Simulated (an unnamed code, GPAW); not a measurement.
**Ballistic transport through butane-1,4-diamine between two Cu chains, from relaxation to T(E)**

Wanted: T(E) of butane-1,4-diamine between two Cu chains at a relaxed geometry in two programs, beside the unrelaxed structure.

Calculated with GPAW 26.7.0 and the unnamed code; unnamed-code plane waves; relaxation of the junction with the lead ends held, in the first sound run; inputs show where later runs differ.

**1. The starting structure**

The cell holds 30 atoms: 12 Cu, 2 N, 12 H and 4 C. Its edges and angles: a = 9.216 Å, b = 9.000 Å, c = 34.999 Å, α = 90.0°, β = 90.0°, γ = 90.0°. Regions: left lead, 6 atoms (6 Cu); channel, 18 atoms (2 N, 12 H and 4 C); right lead, 6 atoms (6 Cu). Vacuum lies along a and b. The structure is stacked along c, and the current runs across the ab planes.

**2. Relaxation**

Transmission follows bond lengths closely, so the atoms between the held lead ends are relaxed first, from a slightly shaken start that lets symmetry break.

Contents of input.yaml:

```yaml
crystal:
  lattice:
    - [9.2162771855, 0.0, 0.0]
    - [0.0, 9.0, 0.0]
    - [0.0, 0.0, 34.9987609895]
  atoms:
    - { symbol: Cu, position: [0.5, 0.5, 0.0328583061] }
    - { symbol: Cu, position: [0.5, 0.5, 0.0985749182] }
    - { symbol: Cu, position: [0.5, 0.5, 0.1642915303] }
    - { symbol: Cu, position: [0.5, 0.5, 0.2300081424] }
    - { symbol: Cu, position: [0.5051256308, 0.5024776113, 0.2948933918] }
    - { symbol: Cu, position: [0.4993099021, 0.4990442336, 0.3634663688] }
    - { symbol: "N", position: [0.4157005949, 0.5045869909, 0.4136119701] }
    - { symbol: H, position: [0.35596321, 0.5904088616, 0.4160007013] }
    - { symbol: H, position: [0.3542360312, 0.409949009, 0.4162226201] }
    - { symbol: H, position: [0.5936995534, 0.6021485598, 0.4438655249] }
    - { symbol: H, position: [0.5922742466, 0.4013408531, 0.4426685711] }
    - { symbol: C, position: [0.517419711, 0.5010293142, 0.4444414514] }
    - { symbol: C, position: [0.4427990363, 0.4947403235, 0.4833164837] }
    - { symbol: H, position: [0.3769361386, 0.5963275909, 0.4849880009] }
    - { symbol: H, position: [0.3734445364, 0.4014130421, 0.4847746836] }
    - { symbol: H, position: [0.6229852173, 0.3983323345, 0.5141239495] }
    - { symbol: H, position: [0.6304029912, 0.5986394448, 0.5159394013] }
    - { symbol: C, position: [0.5522660089, 0.4962157731, 0.516247611] }
    - { symbol: C, position: [0.4774622603, 0.5012497637, 0.5554405555] }
    - { symbol: H, position: [0.4064091114, 0.4049188298, 0.5576070289] }
    - { symbol: H, position: [0.4097179382, 0.5995356899, 0.5578994852] }
    - { symbol: H, position: [0.6480826474, 0.4071751274, 0.5847993764] }
    - { symbol: H, position: [0.6492538922, 0.5888132906, 0.5865157942] }
    - { symbol: "N", position: [0.581766623, 0.4957213183, 0.585146772] }
    - { symbol: Cu, position: [0.4972351284, 0.4926976366, 0.638906108] }
    - { symbol: Cu, position: [0.496537316, 0.5012919438, 0.7030964617] }
    - { symbol: Cu, position: [0.5, 0.5, 0.7699918576] }
    - { symbol: Cu, position: [0.5, 0.5, 0.8357084697] }
    - { symbol: Cu, position: [0.5, 0.5, 0.9014250818] }
    - { symbol: Cu, position: [0.5, 0.5, 0.9671416939] }
kpoints:
  mp_grid: { grid: [1, 1, 3] }
hamiltonian:
  xc: pbe
scf:
  occupations: { method: fermi_dirac, width: 0.1 }
relax:
  f_tol: 0.03
  max_steps: 80
  constraints: [{ sites: [0, 1, 2, 3, 26, 27, 28, 29] }]
```

The run is started by

```
$ dft run input.yaml --threads 4 --pin off --max-ram 8192MiB --backend cpu --events-out ev --progress --plain --runs-dir out
```

Numbers of over 12 decimals in the logs are rounded to 6 here.

The program printed:

```text
Engine: dft, aarch64-unknown-linux-gnu
Pseudopotentials: kind: paw
Pseudopotential: Cu, paw, valence charge 19, recommended cutoff 420 eV (normal), Cu.paw
Pseudopotential: N, paw, valence charge 5, recommended cutoff 420 eV (normal), N.paw
Pseudopotential: H, paw, valence charge 1, recommended cutoff 420 eV (normal), H.paw
Pseudopotential: C, paw, valence charge 4, recommended cutoff 420 eV (normal), C.paw
Functional definition: PBE
  parameter kappa = 0.804
  parameter beta = 0.066725
  exchange = pbe_x(kappa = kappa, mu = beta*pi^2/3)
  correlation = pbe_c(beta = beta)
Crystal: 30 atoms, lattice volume = 2903.025 Å³
Basis set: ecut = 420 eV, 56797 PW (Γ), exchange–correlation on 128×128×480 points (8 copies of the dense FFT grid, shifted against one another)
Bands: 163, of which v1, the nominal top of the filled ones, is band 133 counted from 1 (132 counted from 0)
Symmetry: 1 space group operations
Space group: P1 (ITA 1), of the structure as read, at distance tolerance 1.4e-4 Å
k-points: 2 of 3 (time reversal used)
Non-local potential: Cu, projectors of the file, l = 0: 3, l = 1: 2, l = 2: 3, l = 3: 1
Non-local potential: N, projectors of the file, l = 0: 2, l = 1: 2, l = 2: 1
Non-local potential: H, projectors of the file, l = 0: 2, l = 1: 1
Non-local potential: C, projectors of the file, l = 0: 2, l = 1: 2, l = 2: 1
PAW form: soft (Blöchl's): semilocal exchange-correlation on the pseudo side does not see the compensation charge
PAW one-centre angular grid: Cu, 590 points (default); XC on 64 Gauss nodes
PAW one-centre angular grid: N, 110 points (default); XC on 64 Gauss nodes
PAW one-centre angular grid: H, 110 points (default); XC on 64 Gauss nodes
PAW one-centre angular grid: C, 110 points (default); XC on 64 Gauss nodes
Initial density: superposition of atomic densities (neutral atoms: chi_scale 0, normalization atom), corrected by the library's trained network
Initial wavefunctions: pseudopotential atomic-orbital guess
Functional: x = pbe(κ = 0.804, μ = 0.219515), c = pbe(β = 0.066725)
SCF iter   1: F=—  HF=-81444.185747 eV  |F-HF|=—  |Δ(HF+E_count)|=         —  Δρ=3.58e-3  dr2=3.14e0  ethr=1.77e-3  ⟨swp⟩=8.5  Hψ=1519  notcnv=0  defer=11
preconditioner: auto → LDOS  [insulator: Δε(μ)=0.347 eV  Ē_g=6.311 eV  σ=0.100 eV  W_gap=0.65  n_scr=304 (ndim 8)  ℏωp=8.9 eV  f_vac=0.787  D(μ)=8.76/eV (n_scr^D=20)  ε∞_Penn≈3.0  β→1.0]
SCF iter   2: F=—  HF=-81443.863858 eV  |F-HF|=—  |Δ(HF+E_count)|=   3.22e-1  Δρ=8.35e-3  dr2=1.87e0  ethr=1.18e-3  ⟨swp⟩=3.5  Hψ=588  notcnv=0  defer=35
SCF iter   3: F=—  HF=-81443.834801 eV  |F-HF|=—  |Δ(HF+E_count)|=   2.91e-2  Δρ=6.90e-3  dr2=8.78e-1  ethr=7.03e-4  ⟨swp⟩=3.5  Hψ=687  notcnv=0  defer=20
SCF iter   4: F=—  HF=-81443.694081 eV  |F-HF|=—  |Δ(HF+E_count)|=   1.41e-1  Δρ=1.35e-3  dr2=6.15e-2  ethr=3.30e-4  ⟨swp⟩=2.0  Hψ=534  notcnv=0  defer=26
SCF iter   5: F=—  HF=-81443.693792 eV  |F-HF|=—  |Δ(HF+E_count)|=   2.90e-4  Δρ=5.34e-4  dr2=7.07e-3  ethr=2.31e-5  ⟨swp⟩=2.0  Hψ=421  notcnv=0  defer=26
SCF iter   6: F=—  HF=-81443.695035 eV  |F-HF|=—  |Δ(HF+E_count)|=   1.24e-3  Δρ=2.33e-4  dr2=1.50e-3  ethr=2.66e-6  ⟨swp⟩=2.0  Hψ=559  notcnv=0  defer=26
SCF iter   7: F=—  HF=-81443.695498 eV  |F-HF|=—  |Δ(HF+E_count)|=   4.63e-4  Δρ=1.08e-4  dr2=4.48e-4  ethr=5.64e-7  ⟨swp⟩=2.0  Hψ=436  notcnv=0  defer=26
SCF iter   8: F=—  HF=-81443.695794 eV  |F-HF|=—  |Δ(HF+E_count)|=   2.95e-4  Δρ=1.09e-4  dr2=3.08e-4  ethr=1.68e-7  ⟨swp⟩=2.0  Hψ=430  notcnv=0  defer=26
SCF iter   9: F=—  HF=-81443.695828 eV  |F-HF|=—  |Δ(HF+E_count)|=   3.40e-5  Δρ=4.23e-5  dr2=5.38e-5  ethr=1.16e-7  ⟨swp⟩=2.0  Hψ=426  notcnv=0  defer=26
SCF iter  10: F=-81443.695885 eV  HF=-81443.695860 eV  |F-HF|=2.43e-5  |Δ(HF+E_count)|=   3.28e-5  Δρ=2.66e-5  dr2=2.18e-5  ethr=8.46e-9  ⟨swp⟩=4.0  Hψ=981  notcnv=0
SCF 1 converged in 10 iterations: F = -81443.695885 eV  dr2 = 2.18e-5
  greatest PAW one-centre occupation: 1.000 electrons in one spin orbital (limit 2), on the Cu atom at site 27 (counted from 0), in its partial waves of l = 0
relax step   1: F+E_penalty+E_count = -81443.69588477 eV  Δ(F+E_penalty+E_count) = +0.000e0 eV  max|allowed force component| = 3.225e0 eV/Å  Δτ_max = 0.0000 Å  (10 SCF iters, dr2 threshold 2.25e-5 eV, accepted)
Initial density: handed on by an earlier stage of this run
Initial wavefunctions: those handed on with the density
iter 1 solved again at ethr=1.23e-4 eV; its pass at ethr=3.10e-3 eV (dr2=3.27e-1 eV) is discarded
SCF iter   1: F=—  HF=-81444.317299 eV  |F-HF|=—  |Δ(HF+E_count)|=         —  Δρ=5.13e-3  dr2=3.57e-1  ethr=1.23e-4  ⟨swp⟩=2.0  Hψ=1187  notcnv=0  defer=20
preconditioner: auto → LDOS  [insulator: Δε(μ)=0.269 eV  Ē_g=5.817 eV  σ=0.100 eV  W_gap=0.50  n_scr=304 (ndim 8)  ℏωp=8.9 eV  f_vac=0.792  D(μ)=12.28/eV (n_scr^D=32)  ε∞_Penn≈3.3  β→1.0]
SCF iter   2: F=—  HF=-81444.308880 eV  |F-HF|=—  |Δ(HF+E_count)|=   8.42e-3  Δρ=3.37e-3  dr2=2.48e-1  ethr=1.23e-4  ⟨swp⟩=3.0  Hψ=602  notcnv=0  defer=20
SCF iter   3: F=—  HF=-81444.262833 eV  |F-HF|=—  |Δ(HF+E_count)|=   4.60e-2  Δρ=2.79e-3  dr2=1.45e-1  ethr=9.31e-5  ⟨swp⟩=3.0  Hψ=676  notcnv=0  defer=24
SCF iter   4: F=—  HF=-81444.237772 eV  |F-HF|=—  |Δ(HF+E_count)|=   2.51e-2  Δρ=5.02e-4  dr2=6.56e-3  ethr=5.44e-5  ⟨swp⟩=2.0  Hψ=538  notcnv=0  defer=24
SCF iter   5: F=—  HF=-81444.236813 eV  |F-HF|=—  |Δ(HF+E_count)|=   9.59e-4  Δρ=1.81e-4  dr2=7.18e-4  ethr=2.47e-6  ⟨swp⟩=2.0  Hψ=414  notcnv=0  defer=21
SCF iter   6: F=—  HF=-81444.236841 eV  |F-HF|=—  |Δ(HF+E_count)|=   2.79e-5  Δρ=8.09e-5  dr2=1.65e-4  ethr=2.70e-7  ⟨swp⟩=2.0  Hψ=472  notcnv=0  defer=21
SCF iter   7: F=-81444.236868 eV  HF=-81444.236852 eV  |F-HF|=1.61e-5  |Δ(HF+E_count)|=   1.09e-5  Δρ=2.42e-5  dr2=1.87e-5  ethr=3.76e-8  ⟨swp⟩=3.0  Hψ=1006  notcnv=0
SCF 2 converged in 7 iterations: F = -81444.236868 eV  dr2 = 1.87e-5
relax step   2: F+E_penalty+E_count = -81444.23686775 eV  Δ(F+E_penalty+E_count) = -5.410e-1 eV  max|allowed force component| = 1.150e0 eV/Å  Δτ_max = 0.1153 Å  (7 SCF iters, dr2 threshold 1.00e-4 eV, accepted)
SCF iter   1: F=—  HF=-81444.596840 eV  |F-HF|=—  |Δ(HF+E_count)|=         —  Δρ=6.51e-3  dr2=8.23e-1  ethr=2.03e-3  ⟨swp⟩=4.0  Hψ=731  notcnv=0  defer=26
preconditioner: auto → LDOS  [insulator: Δε(μ)=0.276 eV  Ē_g=5.793 eV  σ=0.100 eV  W_gap=0.51  n_scr=304 (ndim 8)  ℏωp=8.9 eV  f_vac=0.792  D(μ)=12.29/eV (n_scr^D=32)  ε∞_Penn≈3.3  β→1.0]
SCF iter   2: F=—  HF=-81444.524451 eV  |F-HF|=—  |Δ(HF+E_count)|=   7.24e-2  Δρ=4.80e-3  dr2=4.58e-1  ethr=3.09e-4  ⟨swp⟩=3.0  Hψ=674  notcnv=0  defer=20
[...]
relax step   8: F+E_penalty+E_count = -81444.73340009 eV  Δ(F+E_penalty+E_count) = -1.095e-2 eV  max|allowed force component| = 9.374e-2 eV/Å  Δτ_max = 0.1519 Å  (12 SCF iters, accepted)
relax step   9: F+E_penalty+E_count = -81444.73896208 eV  Δ(F+E_penalty+E_count) = -5.562e-3 eV  max|allowed force component| = 4.823e-2 eV/Å  Δτ_max = 0.0860 Å  (9 SCF iters, dr2 threshold 1.37e-6 eV, accepted)
relax step  10: F+E_penalty+E_count = -81444.74076974 eV  Δ(F+E_penalty+E_count) = -1.808e-3 eV  max|allowed force component| = 3.874e-2 eV/Å  Δτ_max = 0.0430 Å  (9 SCF iters, accepted)
relax step  11: F+E_penalty+E_count = -81444.74127767 eV  Δ(F+E_penalty+E_count) = -5.079e-4 eV  max|allowed force component| = 1.551e-2 eV/Å  Δτ_max = 0.0374 Å  (9 SCF iters, accepted)
relax step  12: F+E_penalty+E_count = -81444.74175009 eV  Δ(F+E_penalty+E_count) = -4.724e-4 eV  max|allowed force component| = 2.557e-2 eV/Å  Δτ_max = 0.0560 Å  (9 SCF iters, accepted)
SCF iter   1: F=—  HF=-81444.769365 eV  |F-HF|=—  |Δ(HF+E_count)|=         —  Δρ=2.63e-3  dr2=1.03e-1  ethr=3.12e-4  ⟨swp⟩=4.0  Hψ=818  notcnv=0  defer=20
preconditioner: auto → LDOS  [insulator: Δε(μ)=0.327 eV  Ē_g=5.765 eV  σ=0.100 eV  W_gap=0.61  n_scr=304 (ndim 8)  ℏωp=8.9 eV  f_vac=0.790  D(μ)=9.96/eV (n_scr^D=28)  ε∞_Penn≈3.4  β→1.0]
SCF iter   2: F=—  HF=-81444.756190 eV  |F-HF|=—  |Δ(HF+E_count)|=   1.32e-2  Δρ=1.45e-3  dr2=6.04e-2  ethr=3.88e-5  ⟨swp⟩=3.0  Hψ=676  notcnv=0  defer=20
SCF iter   3: F=—  HF=-81444.747313 eV  |F-HF|=—  |Δ(HF+E_count)|=   8.88e-3  Δρ=1.27e-3  dr2=2.91e-2  ethr=2.27e-5  ⟨swp⟩=2.0  Hψ=601  notcnv=0  defer=20
SCF iter   4: F=—  HF=-81444.742340 eV  |F-HF|=—  |Δ(HF+E_count)|=   4.97e-3  Δρ=2.76e-4  dr2=2.09e-3  ethr=1.09e-5  ⟨swp⟩=2.5  Hψ=547  notcnv=0  defer=20
SCF iter   5: F=—  HF=-81444.741917 eV  |F-HF|=—  |Δ(HF+E_count)|=   4.24e-4  Δρ=8.27e-5  dr2=1.61e-4  ethr=7.87e-7  ⟨swp⟩=2.0  Hψ=574  notcnv=0  defer=20
SCF iter   6: F=—  HF=-81444.741959 eV  |F-HF|=—  |Δ(HF+E_count)|=   4.23e-5  Δρ=2.87e-5  dr2=1.96e-5  ethr=6.05e-8  ⟨swp⟩=2.0  Hψ=551  notcnv=0  defer=20
SCF iter   7: F=—  HF=-81444.742285 eV  |F-HF|=—  |Δ(HF+E_count)|=   3.26e-4  Δρ=2.48e-5  dr2=1.40e-5  ethr=7.36e-9  ⟨swp⟩=2.0  Hψ=560  notcnv=0  defer=20
SCF iter   8: F=—  HF=-81444.742294 eV  |F-HF|=—  |Δ(HF+E_count)|=   8.68e-6  Δρ=1.74e-5  dr2=8.03e-6  ethr=5.26e-9  ⟨swp⟩=2.0  Hψ=512  notcnv=0  defer=20
SCF iter   9: F=—  HF=-81444.742294 eV  |F-HF|=—  |Δ(HF+E_count)|=   2.09e-7  Δρ=5.60e-6  dr2=1.31e-6  ethr=3.02e-9  ⟨swp⟩=2.0  Hψ=437  notcnv=0  defer=20
SCF iter  10: F=—  HF=-81444.742294 eV  |F-HF|=—  |Δ(HF+E_count)|=   2.71e-8  Δρ=3.57e-6  dr2=3.93e-7  ethr=4.93e-10  ⟨swp⟩=2.0  Hψ=436  notcnv=0  defer=20
SCF iter  11: F=-81444.742294 eV  HF=-81444.742294 eV  |F-HF|=2.13e-8  |Δ(HF+E_count)|=   1.07e-7  Δρ=1.39e-6  dr2=5.67e-8  ethr=3.76e-11  ⟨swp⟩=2.5  Hψ=1135  notcnv=0
SCF 13 converged in 11 iterations: F = -81444.742294 eV  dr2 = 5.67e-8
relax step  13: F+E_penalty+E_count = -81444.74229416 eV  Δ(F+E_penalty+E_count) = -5.441e-4 eV  max|allowed force component| = 1.920e-2 eV/Å  Δτ_max = 0.1381 Å  (11 SCF iters, accepted)
SCF converged after 11 iterations
Free energy (F): -81444.742294 eV
Harris-Foulkes:  -81444.742294 eV  (|F-HF|=2.13e-8)
Internal energy: -81444.360813 eV  (E = F + TS)
E sigma→0 (E₀):  -81444.551554 eV
Entropy (-TS):   -0.381481 eV (-12.716 meV/atom)
Fermi energy:    -2.782324 eV
--- Per-component energies (eV) ---
  E_band       = -8878.084688
  E_kinetic    = 4393.217906
  E_local      = -128228.532853  (includes V_loc(G=0)·N_el)
  E_nonlocal   = 5017.891791
  E_hartree    = 58750.792389
  E_xc         = -1452.149656
  E_vxc        = -1856.613537  (∫ρ·V_xc dr)
  E_paw        = -20726.363162  (= ΣΔE_a)
  E_vpaw       = -5705.650492  (= ΣTr[D̂ρ^β])
  E_aug_tail   = -0.012729  (compensation charges beyond the density's cutoff)
  E_ewald      = 800.795502
  E_smearing   = -0.381481  (= −TS)
  E_closure    = -0.000000  (closes the sum)
  Σ components = -81444.742294   (vs F -81444.742294, Δ=0.00e0)
--- Forces (eV/Å), atoms counted from 1 ---
  atom   1  Cu    -0.00054110    -0.00092814     0.05961160
  atom   2  Cu     0.01094129     0.00049933    -0.08636169
  atom   3  Cu     0.06406429     0.00600378     0.16026008
  atom   4  Cu    -0.07748756    -0.00395504     0.27671457
  atom   5  Cu     0.00472484     0.00011066     0.00634106
  atom   6  Cu    -0.00789569    -0.00222631     0.00263819
  atom   7  N     -0.00381068     0.00285037    -0.01919892
  atom   8  H      0.00179814    -0.00456711     0.00161694
  atom   9  H     -0.00044398     0.00474759    -0.00097635
  atom  10  H      0.00229584     0.00198355     0.00066795
  atom  11  H      0.00284670    -0.00483295    -0.00045709
  atom  12  C      0.01280279     0.00190965    -0.00042710
  atom  13  C     -0.01813291    -0.00235621    -0.00161944
  atom  14  H     -0.00395002     0.00459592    -0.00103070
  atom  15  H     -0.00153255    -0.00158888    -0.00004638
  atom  16  H      0.00495914    -0.00666433     0.00037359
  atom  17  H      0.00369393     0.00421888    -0.00050344
  atom  18  C      0.01798991     0.00124200     0.00207728
  atom  19  C     -0.01356233    -0.00300491     0.00923076
  atom  20  H     -0.00224322    -0.00274029     0.00070285
  atom  21  H     -0.00455158     0.00378290    -0.00002106
  atom  22  H      0.00071984     0.00384491     0.00438741
  atom  23  H     -0.00373843    -0.01043819    -0.00226850
  atom  24  N      0.00555961     0.00863244     0.01126497
  atom  25  Cu    -0.00399441    -0.00074991     0.00203361
  atom  26  Cu     0.01466607    -0.00399089    -0.00752739
  atom  27  Cu     0.06817699    -0.01028333    -0.28296826
  atom  28  Cu    -0.06374750     0.01346013    -0.16177000
  atom  29  Cu    -0.01000184     0.00143175     0.08701820
  atom  30  Cu     0.00037742    -0.00106270    -0.05979622
  max |Σ_I F_I| component: 7.53e-5 eV/Å
--- Relaxed structure (13 steps of the walk, 13 accepted, 0 SCFs on fresh bases) ---
  F+E_penalty+E_count = -81444.74229416 eV   max|allowed force component| = 1.920e-2 eV/Å
  atoms:
    - { symbol: Cu, position: [0.500000, 0.5, 0.0328583061] }
    - { symbol: Cu, position: [0.500000, 0.5, 0.098575] }
    - { symbol: Cu, position: [0.500000, 0.5, 0.164292] }
    - { symbol: Cu, position: [0.500000, 0.5, 0.2300081424] }
    - { symbol: Cu, position: [0.604670, 0.509888, 0.292311] }
    - { symbol: Cu, position: [0.523635, 0.507103, 0.354755] }
    - { symbol: N, position: [0.444722, 0.507154, 0.409472] }
    - { symbol: H, position: [0.377814, 0.598248, 0.409947] }
    - { symbol: H, position: [0.376910, 0.416785, 0.410051] }
    - { symbol: H, position: [0.609180, 0.603911, 0.442571] }
    - { symbol: H, position: [0.606887, 0.408101, 0.442890] }
    - { symbol: C, position: [0.537146, 0.506914, 0.444438] }
    - { symbol: C, position: [0.452349, 0.508909, 0.482320] }
    - { symbol: H, position: [0.382678, 0.608494, 0.483080] }
    - { symbol: H, position: [0.378581, 0.412456, 0.483131] }
    - { symbol: H, position: [0.618840, 0.406663, 0.517383] }
    - { symbol: H, position: [0.624445, 0.602645, 0.517130] }
    - { symbol: C, position: [0.549945, 0.506813, 0.518035] }
    - { symbol: C, position: [0.465101, 0.510116, 0.555899] }
    - { symbol: H, position: [0.390577, 0.415060, 0.557581] }
    - { symbol: H, position: [0.397946, 0.610749, 0.557598] }
    - { symbol: H, position: [0.620904, 0.412878, 0.590415] }
    - { symbol: H, position: [0.628311, 0.594198, 0.590359] }
    - { symbol: N, position: [0.557300, 0.506408, 0.590907] }
    - { symbol: Cu, position: [0.477982, 0.511606, 0.645567] }
    - { symbol: Cu, position: [0.395401, 0.522548, 0.707848] }
    - { symbol: Cu, position: [0.500000, 0.5, 0.7699918576] }
    - { symbol: Cu, position: [0.500000, 0.5, 0.835708] }
    - { symbol: Cu, position: [0.500000, 0.5, 0.9014250818] }
    - { symbol: Cu, position: [0.500000, 0.5, 0.967142] }
```

The job ended after 10 min (4 threads of Arm Neoverse N1, shared host; peak memory 4 GiB).

The steps of the relaxation:

```csv
step,energy less that of the first step (eV),largest force component (eV/Å)
1,0.0000,3.2255
2,-0.5410,1.1501
3,-0.7530,0.4339
4,-0.8849,0.2266
5,-0.9590,0.2577
6,-1.0044,0.1088
7,-1.0266,0.0430
8,-1.0375,0.0937
9,-1.0431,0.0482
10,-1.0449,0.0387
11,-1.0454,0.0155
12,-1.0459,0.0256
13,-1.0464,0.0192
```

The atoms that moved most (Å):

```csv
atom,dx,dy,dz,length
Cu26,-0.932,0.191,0.166,0.966
Cu5,0.917,0.067,-0.090,0.924
Cu6,0.224,0.073,-0.305,0.385
Cu25,-0.177,0.170,0.233,0.339
H22,-0.250,0.051,0.197,0.322
N24,-0.225,0.096,0.202,0.317
H9,0.209,0.062,-0.216,0.307
N7,0.267,0.023,-0.145,0.305
```

This step gave:

| Quantity | Value |
| --- | --- |
| free energy | -81444.7423 eV |
| smearing term TS | 0.3815 eV |
| symmetry operations | 1 |

The relaxation lowered the energy of the cell by 1.05 eV.

[end of part 1 of 4]

[Logs are printed without paths, hosts, clocks, repeated set-up lines and the standing remarks that a program may print on its own settings, such as how far it seeks lower states.]

[Hosts, paths, dates, database ids (printed as entryN), source tags and the programs' standing remarks are cut or masked in the printed files.]
